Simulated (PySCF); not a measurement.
Gas-phase reaction: C₄H₁₀ (n-butane) → 2 C₂H₄ + H₂

Method: PySCF energies plus ideal-gas RRHO corrections (1 bar). The comparison is the NASA 1993 polynomial table, which mixes measured and estimated data. S°(298 K) at PBE0/def2-TZVP differs from the NASA 1993 table for C₄H₁₀ (n-butane) (-9 J/mol/K); whether the harmonic model or the table's entry is off was not settled. † marks an energy on the PBE0/def2-TZVP geometry and frequencies; other levels use their own. MP2 and CCSD(T) freeze the core. 6-31G* has spherical d functions here. All species are closed-shell singlets. B3LYP is the form with VWN-RPA correlation. MP2 isn't extrapolated to the basis-set limit; its ΔH°(298 K) is 269.5 kJ in def2-SVP and 249.8 kJ in def2-TZVPP. CCSD(T) isn't extrapolated to the basis-set limit. The harmonic model lacks anharmonicity and excited electronic states, which grow with temperature; levels with a mode under 35 cm⁻¹ are left out. Internal rotation in C₄H₁₀ (n-butane) is treated as a harmonic vibration of one conformer, which makes the entropy rough.

```tsv
level	ΔH°(298 K), kJ	minus table	ΔG°(2500 K), kJ
table	230.8	-	-417.4
B3LYP/6-31G*	243.1	12.3	-428.8
B3LYP/def2-TZVP†	204.9	-25.9	-462.5
BLYP/def2-TZVP†	172.7	-58.1	-494.7
CCSD(T)/def2-SVP†	248.9	18.1	-418.5
HF/def2-TZVP†	205.1	-25.7	-462.3
M06-2X/def2-TZVP†	239.1	8.3	-428.3
MP2/def2-TZVPP†	249.8	19.0	-417.6
PBE/def2-SVP	263.5	32.7	-406.2
PBE0/def2-TZVP	259.9	29.1	-407.5
r2SCAN/def2-TZVP†	245.1	14.3	-422.3
ωB97M-V/def2-TZVP†	241.4	10.6	-426.0
```
